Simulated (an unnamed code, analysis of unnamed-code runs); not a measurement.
# Moving an added hole between F sites in Na3PaF8 (I4/mmm)

Question: does an added hole stay on the F atom where it is started in Na3PaF8 (I4/mmm), and if so, how high is the barrier for a hop to another F site nearby? Model: a cell of 48 host atoms.

Method: plane-wave PAW DFT, PBEsol+U; relaxation of all atoms of a supercell at fixed charge in a uniform background; PAW set soft_1, in the unnamed code.

**1. The starting structure**

The cell holds 48 atoms: 12 Na, 4 Pa and 32 F. Its edges and angles: a = 7.709 Å, b = 7.709 Å, c = 10.869 Å, α = 90.0°, β = 90.0°, γ = 90.0°. It derives from Na3PaF8 (space group I4/mmm). Nearest the centre at fractional (0.500, 0.233, 0.500): F23 at 1.27 Å, F35 at 1.27 Å, Pa15 at 1.80 Å, Na4 at 2.06 Å, F41 at 2.84 Å, F45 at 2.84 Å, F39 at 2.84 Å, F19 at 2.84 Å.

Hubbard terms: Pa f 5.0 eV, F p 7.0 eV. They were chosen, not fitted, to curb self-interaction in the shells named, the trial site's among them. The two sites are F35 and F23. The cell's shortest repeat is 7.7 Å.

**2. The cell without the carrier**

The neutral cell is relaxed first, from small random displacements, so that bond lengths and moments with the carrier can be set beside those of a relaxed cell without it.

neutral.relax/input.yaml

```yaml
crystal:
  lattice:
    - [5.45122897, 5.45122897, 0.0]
    - [-5.45122897, 5.45122897, 0.0]
    - [0.0, 0.0, 10.86890829]
  atoms:
    - { symbol: Na, position: [0.0, 0.0, 0.5] }
    - { symbol: Na, position: [0.0, 0.5, 0.0] }
    - { symbol: Na, position: [0.5, 0.0, 0.0] }
    - { symbol: Na, position: [0.5, 0.5, 0.5] }
    - { symbol: Na, position: [0.25, 0.25, 0.25] }
    - { symbol: Na, position: [0.25, 0.75, 0.75] }
    - { symbol: Na, position: [0.75, 0.25, 0.75] }
    - { symbol: Na, position: [0.75, 0.75, 0.25] }
    - { symbol: Na, position: [0.25, 0.25, 0.75] }
    - { symbol: Na, position: [0.25, 0.75, 0.25] }
    - { symbol: Na, position: [0.75, 0.25, 0.25] }
    - { symbol: Na, position: [0.75, 0.75, 0.75] }
    - { symbol: Pa, position: [0.0, 0.0, 0.0] }
    - { symbol: Pa, position: [0.0, 0.5, 0.5] }
    - { symbol: Pa, position: [0.5, 0.0, 0.5] }
    - { symbol: Pa, position: [0.5, 0.5, 0.0] }
    - { symbol: F, position: [0.233049, 0.0, 0.116967] }
    - { symbol: F, position: [0.233049, 0.5, 0.616967] }
    - { symbol: F, position: [0.733049, 0.0, 0.616967] }
    - { symbol: F, position: [0.733049, 0.5, 0.116967] }
    - { symbol: F, position: [0.0, 0.233049, 0.116967] }
    - { symbol: F, position: [0.0, 0.733049, 0.616967] }
    - { symbol: F, position: [0.5, 0.233049, 0.616967] }
    - { symbol: F, position: [0.5, 0.733049, 0.116967] }
    - { symbol: F, position: [0.0, 0.266951, 0.616967] }
    - { symbol: F, position: [0.0, 0.766951, 0.116967] }
    - { symbol: F, position: [0.5, 0.266951, 0.116967] }
    - { symbol: F, position: [0.5, 0.766951, 0.616967] }
    - { symbol: F, position: [0.0, 0.266951, 0.383033] }
    - { symbol: F, position: [0.0, 0.766951, 0.883033] }
    - { symbol: F, position: [0.5, 0.266951, 0.883033] }
    - { symbol: F, position: [0.5, 0.766951, 0.383033] }
    - { symbol: F, position: [0.0, 0.233049, 0.883033] }
    - { symbol: F, position: [0.0, 0.733049, 0.383033] }
    - { symbol: F, position: [0.5, 0.233049, 0.383033] }
    - { symbol: F, position: [0.5, 0.733049, 0.883033] }
    - { symbol: F, position: [0.233049, 0.0, 0.883033] }
    - { symbol: F, position: [0.233049, 0.5, 0.383033] }
    - { symbol: F, position: [0.733049, 0.0, 0.383033] }
    - { symbol: F, position: [0.733049, 0.5, 0.883033] }
    - { symbol: F, position: [0.266951, 0.0, 0.383033] }
    - { symbol: F, position: [0.266951, 0.5, 0.883033] }
    - { symbol: F, position: [0.766951, 0.0, 0.883033] }
    - { symbol: F, position: [0.766951, 0.5, 0.383033] }
    - { symbol: F, position: [0.266951, 0.0, 0.616967] }
    - { symbol: F, position: [0.266951, 0.5, 0.116967] }
    - { symbol: F, position: [0.766951, 0.0, 0.116967] }
    - { symbol: F, position: [0.766951, 0.5, 0.616967] }
basis:
  ecutwfc: 420
  xc_grid: 2
hamiltonian:
  xc: pbesol
  hubbard:
    sites: [{ species: Pa, l: f, u_eff: 5.0 }, { species: F, l: p, u_eff: 7.0 }]
    projectors: ortho-atomic
  pseudopotentials: { kind: paw, paw: { folder: soft_1 }, xc_functional: pbe }
kpoints:
  mp_grid: { grid: [1, 1, 1] }
scf:
  occupations: { method: fermi_dirac, width: 0.01 }
  max_iter: 120
  lower_state_search: "off"
output:
  forces: true
relax:
  f_tol: 0.02
  max_steps: 70
  random_displacement: { amplitude: 0.04, seed: 8040 }
checkpoint:
  write: "../neutral.relax.run"
  compress: false
  write_wavefunctions: true
  write_every: 100000
```

Command:

```sh
$ dft run input.yaml --threads 4 --pin off --max-ram 9420MiB --backend cpu --events-out ev --progress --plain --runs-dir out
```

Numbers of over 12 decimals in the logs are rounded to 6 here.

Log:

```text
[... repeated set-up lines and file paths are left out, and long positions are rounded to six places ...]
Engine: dft, aarch64-unknown-linux-gnu
Pseudopotentials: kind: paw
Pseudopotential: Na, paw, valence charge 9, recommended cutoff 420 eV (normal), soft_1/Na.paw
Pseudopotential: Pa, paw, valence charge 13, recommended cutoff 420 eV (normal), soft_1/Pa.paw
Pseudopotential: F, paw, valence charge 7, recommended cutoff 420 eV (normal), soft_1/F.paw
Functional definition: PBEsol
  exchange = pbesol_x
  correlation = pbesol_c
Crystal: 48 atoms, lattice volume = 645.959 Å³
Basis set: ecut = 420 eV, 12625 PW (Γ), exchange–correlation on 108×108×150 points (8 copies of the dense FFT grid, shifted against one another)
Bands: 240, of which v1, the nominal top of the filled ones, is band 192 counted from 1 (191 counted from 0)
Symmetry: 1 space group operations
k-points: 1
Non-local potential: Na, projectors of the file, l = 0: 3, l = 1: 2, l = 2: 1
Non-local potential: Pa, projectors of the file, l = 0: 3, l = 1: 2, l = 2: 2, l = 3: 3
Non-local potential: F, projectors of the file, l = 0: 2, l = 1: 2, l = 2: 1
PAW form: soft (Blöchl's): semilocal exchange-correlation on the pseudo side does not see the compensation charge
PAW frozen core: Na, regenerated for the run's functional, and the local potential with it (the file was generated under x = pbe(κ = 0.804, μ = 0.219515), c = pbe(β = 0.066725))
PAW frozen core: Pa, regenerated for the run's functional, and the local potential with it (the file was generated under x = pbe(κ = 0.804, μ = 0.219515), c = pbe(β = 0.066725))
[...]
[... 3 atoms left out ...]
  atom  23  F      0.01003154     0.00048566    -0.00167913
  [... 11 atoms left out ...]
  atom  35  F      0.00403921     0.00207160     0.00843663
  [... 2 atoms left out ...]
  atom  38  F      0.00171562     0.00057109     0.00061052
  atom  39  F     -0.00892587    -0.00392744     0.00650544
  [... 1 atom left out ...]
  atom  41  F      0.00617176     0.00509512     0.00108897
  [... 3 atoms left out ...]
  atom  45  F      0.00742655     0.00177352    -0.00443338
  [... 3 atoms left out ...]
  max |Σ_I F_I| component: 4.54e-5 eV/Å
--- Band table (eV) ---
  k-point 0: bands = ["-44.1587", "-44.1577", "-44.1535", "-44.1534", [... 232 left out ...] "12.7739", "12.8203", "12.8242", "12.9336"]
Occupation matrices written to <dir>
--- Relaxed structure (4 steps of the walk, 4 accepted, 0 SCFs on fresh bases) ---
  F+E_penalty+E_count = -97238.47107219 eV   max|allowed force component| = 1.507e-2 eV/Å
  atoms:
    - { symbol: Na, position: [-0.000325, -0.000426, 0.500427] }
    - { symbol: Na, position: [-2.222304418894594e-5, 0.499760, 0.000523] }
    [... 1 atom left out ...]
    - { symbol: Na, position: [0.500114, 0.499777, 0.500720] }
    [... 10 atoms left out ...]
    - { symbol: Pa, position: [0.499684, -0.000275, 0.500543] }
    [... 2 atoms left out ...]
    - { symbol: F, position: [0.234547, 0.500120, 0.618071] }
    - { symbol: F, position: [0.734208, 0.000232, 0.618795] }
    [... 3 atoms left out ...]
    - { symbol: F, position: [0.499128, 0.235069, 0.617782] }
    [... 11 atoms left out ...]
    - { symbol: F, position: [0.499060, 0.233927, 0.382092] }
    [... 2 atoms left out ...]
    - { symbol: F, position: [0.234894, 0.500396, 0.382582] }
    - { symbol: F, position: [0.735061, 0.000163, 0.383193] }
    [... 1 atom left out ...]
    - { symbol: F, position: [0.264475, -0.001121, 0.383214] }
    [... 3 atoms left out ...]
    - { symbol: F, position: [0.265078, -0.000371, 0.618753] }
    [... 3 atoms left out ...]
[key lines of the parts left out:]
SCF converged after 4 iterations
Free energy (F): -97238.471072 eV
Fermi energy:    2.687956 eV
```

Elapsed: 19 s, on 4 threads of Arm Neoverse V1, shared host; peak memory 0.82 GiB.

The largest displacement from an ideal site is 0.021 Å.

(Continued in part 2 of 3.)

[Logs are printed without paths, hosts, clocks, repeated set-up lines and the standing remarks that a program may print on its own settings, such as how far it seeks lower states.]

[Hosts, paths, dates, database ids (printed as entryN), source tags and the programs' standing remarks are cut or masked in the printed files.]
